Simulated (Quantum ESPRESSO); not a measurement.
Output of a Quantum ESPRESSO run (abridged):

```
     G-vector sticks info
     --------------------
     sticks:   dense  smooth     PW     G-vecs:    dense   smooth      PW
     Sum         805     805    241                21159    21159    3393

     bravais-lattice index     =            4
     lattice parameter (alat)  =       5.8685  a.u.
     unit-cell volume          =     199.3816 (a.u.)^3
     number of atoms/cell      =            3
     number of atomic types    =            2
     number of electrons       =        16.00
     number of Kohn-Sham states=           12
     kinetic-energy cutoff     =      85.0000  Ry
     charge density cutoff     =     340.0000  Ry
     scf convergence threshold =      1.0E-11
     mixing beta               =       0.7000
     number of iterations used =            8  plain     mixing
     Exchange-correlation= PBESOL
                           (   1   4  10   8   0   0   0)

     crystal axes: (cart. coord. in units of alat)
               a(1) = (   1.000000   0.000000   0.000000 )
               a(2) = (  -0.500000   0.866025   0.000000 )
               a(3) = (   0.000000   0.000000   1.139158 )

     reciprocal axes: (cart. coord. in units 2 pi/alat)
               b(1) = (  1.000000  0.577350 -0.000000 )
               b(2) = (  0.000000  1.154701  0.000000 )
               b(3) = (  0.000000 -0.000000  0.877841 )

     ./Mg.upf
     Pseudo is Norm-conserving, Zval = 10.0
     Using radial grid of 1510 points,  4 beta functions with:

     ./B.upf
     Pseudo is Norm-conserving + core correction, Zval =  3.0
     Using radial grid of 1534 points,  4 beta functions with:

     atomic species   valence    mass     pseudopotential
     Mg               10.00    24.30500     Mg( 1.00)
     B                 3.00    10.81000     B ( 1.00)

     24 Sym. Ops., with inversion, found

   Cartesian axes

     site n.     atom                  positions (alat units)
         1        Mg     tau(   1) = (   0.0000000   0.0000000   0.0000000  )
         2        B      tau(   2) = (   0.0000000   0.5773503   0.5695792  )
         3        B      tau(   3) = (   0.5000000   0.2886751   0.5695792  )

     number of k points=    40  Fermi-Dirac smearing, width (Ry)=  0.0073
                       cart. coord. in units 2pi/alat
        k(    1) = (   0.0000000   0.0000000   0.0000000), wk =   0.0044643
        k(    2) = (   0.0000000   0.0000000   0.1254059), wk =   0.0089286
        k(    3) = (   0.0000000   0.0000000   0.2508117), wk =   0.0089286
   [... 37 lines left out ...]

     Dense  grid:    21159 G-vectors     FFT dimensions: (  36,  36,  40)

     Initial potential from superposition of free atoms

     starting charge      15.9987, renormalised to      16.0000

     Self-consistent Calculation

     iteration #  1     ecut=    85.00 Ry     beta= 0.70
     Davidson diagonalization with overlap
     ethr =  1.00E-02,  avg # of iterations =  4.1

     total energy              =    -130.29429976 Ry
     estimated scf accuracy    <       0.29774457 Ry

     iteration #  2     ecut=    85.00 Ry     beta= 0.70
     Davidson diagonalization with overlap
     ethr =  1.86E-03,  avg # of iterations =  2.5

     total energy              =    -130.37544856 Ry
     estimated scf accuracy    <       0.05343381 Ry

     iteration #  3     ecut=    85.00 Ry     beta= 0.70
     Davidson diagonalization with overlap
     ethr =  3.34E-04,  avg # of iterations =  2.4

     total energy              =    -130.38587703 Ry
     estimated scf accuracy    <       0.00039353 Ry

   [... 4 blocks of this kind left out ...]

     iteration #  8     ecut=    85.00 Ry     beta= 0.70
     Davidson diagonalization with overlap
     ethr =  5.37E-12,  avg # of iterations =  2.3

     total energy              =    -130.38596035 Ry
     estimated scf accuracy    <          3.0E-11 Ry

     iteration #  9     ecut=    85.00 Ry     beta= 0.70
     Davidson diagonalization with overlap
     ethr =  1.90E-13,  avg # of iterations =  2.8

     End of self-consistent calculation

          k = 0.0000 0.0000 0.0000 (  2617 PWs)   bands (ev):

   -65.9585 -32.9261 -32.9261 -32.9099  -3.3688   6.0552   9.2970   9.2970
    10.5666  15.1226  15.1226  16.8144

          k = 0.0000 0.0000 0.1254 (  2641 PWs)   bands (ev):

   -65.9585 -32.9260 -32.9260 -32.9112  -3.1950   4.8625   9.3623   9.3623
    12.1680  15.1860  15.1860  16.7997

   [... 38 blocks of this kind left out ...]

     the Fermi energy is     8.9455 ev

!    total energy              =    -130.38596035 Ry
     estimated scf accuracy    <          3.2E-13 Ry
     smearing contrib. (-TS)   =      -0.00193298 Ry
     internal energy E=F+TS    =    -130.38402737 Ry

     The total energy is F=E-TS. E is the sum of the following terms:
     one-electron contribution =     -77.26762711 Ry
     hartree contribution      =      40.82524349 Ry
     xc contribution           =     -20.51064744 Ry
     ewald contribution        =     -73.43099631 Ry

     convergence has been achieved in   9 iterations

     Forces acting on atoms (cartesian axes, Ry/au):

     atom    1 type  1   force =     0.00000000    0.00000000    0.00000000
   [... zero for the other atoms too ...]

     Total force =     0.000000     Total SCF correction =     0.000000

          total   stress  (Ry/bohr**3)                   (kbar)     P=      -51.83
  -0.00038275   0.00000000  -0.00000000          -56.30        0.00       -0.00
   0.00000000  -0.00038275  -0.00000000            0.00      -56.30       -0.00
  -0.00000000  -0.00000000  -0.00029143           -0.00       -0.00      -42.87

   JOB DONE.
```

Task: What input produced this log?

Result: Other spellings and defaults could give the same log, and not every line can be read from it. The input that was run (DFT, PBEsol, plane waves, PseudoDojo standard norm-conserving (PBESOL) pseudopotentials):

```fortran
&control
   calculation = 'scf',
   prefix = 'pwscf',
   outdir = './work',
   pseudo_dir = './',
   tprnfor = .true.,
   tstress = .true.,
/
&system
   ibrav = 4,
   celldm(1) = 5.8684504408,
   celldm(3) = 1.139158489258,
   nat = 3,
   ntyp = 2,
   ecutwfc = 85,
   occupations = 'smearing',
   smearing = 'fd',
   degauss = 0.0073499,
/
&electrons
   conv_thr = 1.0e-11,
/
ATOMIC_SPECIES
Mg    24.3050  Mg.upf
B     10.8100  B.upf
ATOMIC_POSITIONS alat
Mg    0.0000000000    0.0000000000    0.0000000000
B     0.0000000000    0.5773502692    0.5695792446
B     0.5000000000    0.2886751346    0.5695792446
K_POINTS automatic
8 8 7  0 0 0
```

The starting cell has typed, rounded lattice constants, without a prior relaxation at this level. Its lattice was rescaled by up to half a per cent. With a pressure of about -5 GPa the cell is away from its equilibrium volume at this level.
